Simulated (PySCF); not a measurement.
Gas-phase reaction: SiH₂F₂ + SiO(OH)₂ + H₂ ⇌ SiF(OH)₃ + SiH₃F

Computed with PySCF and rigid-rotor harmonic-oscillator thermochemistry at 1 bar. † marks an energy on the PBE0/def2-TZVP geometry and frequencies. MP2 and CCSD(T) freeze the core. All species are closed-shell singlets. No R ln 2 is added for the mirror-image form of SiF(OH)₃. SiO(OH)₂, SiF(OH)₃: computed as isolated molecules; such fragments, hydroxides, amides, oligomers or adducts are transient or little studied in the gas. MP2 isn't extrapolated to the basis-set limit; its ΔH°(298 K) is -193.7 kJ in def2-SVP and -177.8 kJ in def2-TZVPP. CCSD(T) isn't extrapolated to the basis-set limit; its ΔH°(298 K) is -202.1 kJ in def2-SVP and -188.9 kJ in def2-TZVPP. The harmonic model lacks anharmonicity and excited electronic states, which grow with temperature; levels with a mode under 35 cm⁻¹ are left out. Internal rotation in SiO(OH)₂, SiF(OH)₃ is treated as a harmonic vibration of one conformer, which makes the entropy rough.

ΔH° and ΔS° at 298 K: BLYP/def2-TZVP† -142 kJ, -119 J/K; CCSD(T)/def2-TZVPP† -189 kJ, -119 J/K; M06-2X/def2-TZVP† -194 kJ, -119 J/K; MP2/def2-SVP† -194 kJ, -119 J/K.

Q: With the heat capacities included, give log10 K (1 bar) at 500, 800, 1000, 1600, 2000 K from BLYP/def2-TZVP†, CCSD(T)/def2-TZVPP†, M06-2X/def2-TZVP†, MP2/def2-SVP†.

A: 
| T (K) | BLYP/def2-TZVP† | CCSD(T)/def2-TZVPP† | M06-2X/def2-TZVP† | MP2/def2-SVP† |
|---|---|---|---|---|
| 500 | 8.6 | 13.5 | 14.1 | 14.0 |
| 800 | 3.1 | 6.1 | 6.5 | 6.4 |
| 1000 | 1.2 | 3.7 | 3.9 | 3.9 |
| 1600 | -1.5 | 0.0 | 0.2 | 0.2 |
| 2000 | -2.4 | -1.1 | -1.0 | -1.0 |
